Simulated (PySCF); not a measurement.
Gas-phase reaction: 2 SnCl4 + 2 SnF3 → 4 SnCl2 + 3 F2

Energies from PySCF, thermal terms from the rigid-rotor harmonic-oscillator model, ideal gas at 1 bar. † marks an energy on the PBE0/def2-TZVP geometry and frequencies. CCSD(T) freezes the core. Open shells (unrestricted): SnF3 (multiplicity 2); the rest are closed-shell singlets. B3LYP is the form with VWN-RPA correlation. Sn: scalar-relativistic def2 core potential, no spin-orbit coupling. SnF3: computed as isolated molecules; such fragments, hydroxides, amides, oligomers or adducts are transient or little studied in the gas. CCSD(T) isn't extrapolated to the basis-set limit; its ΔH°(298 K) is 1495.8 kJ in def2-SVP and 1535.4 kJ in def2-TZVPP. The harmonic model lacks anharmonicity and excited electronic states, which grow with temperature; levels with a mode under 35 cm⁻¹ are left out. Soft modes under 120 cm⁻¹ make the harmonic entropy rough for SnCl4, SnCl2.

| level | ΔE electronic, kJ | ΔH°(298 K), kJ | ΔS°(298 K), J/K | ΔG°(1800 K), kJ |
|---|---|---|---|---|
| B3LYP/def2-TZVP† | 1443 | 1432 | 462 | 663 |
| CCSD(T)/def2-TZVPP† | 1546 | 1535 | 462 | 766 |
| HF/def2-TZVP† | 1720 | 1710 | 462 | 941 |
| M06-2X/def2-TZVP† | 1690 | 1679 | 462 | 910 |
| PBE/def2-TZVP† | 1423 | 1412 | 462 | 643 |
| PBE0/def2-SVP† | 1417 | 1406 | 462 | 637 |
| ωB97M-V/def2-TZVP† | 1558 | 1547 | 462 | 778 |
| ωB97X-V/def2-TZVP† | 1585 | 1574 | 462 | 806 |
ΔH° is lowest at PBE0/def2-SVP† and highest at HF/def2-TZVP†. No reference value is set beside these.
